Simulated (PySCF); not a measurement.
C4H2O4. Atoms are numbered in the order given.

```xyz
10

O     -1.6166    -1.6899     0.0000
C     -0.8443    -0.7681     0.0000
C      0.6394    -0.6648     0.0000
O      1.6116    -1.5665     0.0000
C      0.6372     0.7159     0.0000
O      1.5516     1.6690     0.0000
C     -0.8650     0.7963     0.0000
O     -1.6790     1.6739     0.0000
H      1.2125    -2.4528     0.0000
H      2.4425     1.2844     0.0000
```

The structure is a stationary point at B3LYP-D3(BJ)/def2-SVP. One conformer was computed; it need not be the lowest.

All values below come from PBE/def2-TZVP (PySCF).

ESP charges are fitted to the potential on shells at 1.4 to 2.0 van der Waals radii. Atomic charges (e):

| atom | IAO | Löwdin | meta-Löwdin | ESP fit | Mulliken |
|---|---|---|---|---|---|
| O1 | -0.39 | 0.15 | -0.39 | -0.40 | -0.24 |
| C2 | 0.26 | -0.31 | 0.25 | 0.23 | 0.10 |
| C3 | ___ | -0.25 | 0.12 | 0.05 | 0.13 |
| O4 | ___ | 0.15 | -0.40 | -0.44 | -0.33 |
| C5 | ___ | -0.23 | 0.15 | 0.21 | 0.07 |
| O6 | ___ | 0.17 | -0.38 | -0.46 | -0.29 |
| C7 | 0.28 | -0.29 | 0.27 | 0.32 | 0.08 |
| O8 | -0.37 | 0.17 | -0.36 | -0.39 | -0.20 |
| H9 | ___ | 0.22 | 0.37 | 0.44 | 0.34 |
| H10 | ___ | 0.21 | 0.37 | 0.45 | 0.33 |

**Question.** Some entries are withheld; supply them. (An estimate is asked for; the answer gives what the named calculation found.)

**Answer.** 
- C3, IAO: 0.11
- O4, IAO: -0.42
- C5, IAO: 0.14
- O6, IAO: -0.40
- H9, IAO: 0.39
- H10, IAO: 0.39

Computed Mayer and Wiberg (Löwdin basis) orders of the bonds:
| bond | Mayer | Wiberg |
|---|---|---|
| O1–C2 | 2.07 | 2.70 |
| C2–C3 | 1.01 | 1.17 |
| C3–O4 | 1.24 | 1.83 |
| C3–C5 | 1.38 | 1.51 |
| C5–O6 | 1.30 | 1.85 |
| C2–C7 | 0.88 | 1.02 |
| C5–C7 | 0.93 | 1.13 |
| C7–O8 | 2.14 | 2.74 |
| O4–H9 | 0.86 | 0.95 |
| O6–H10 | 0.87 | 0.96 |
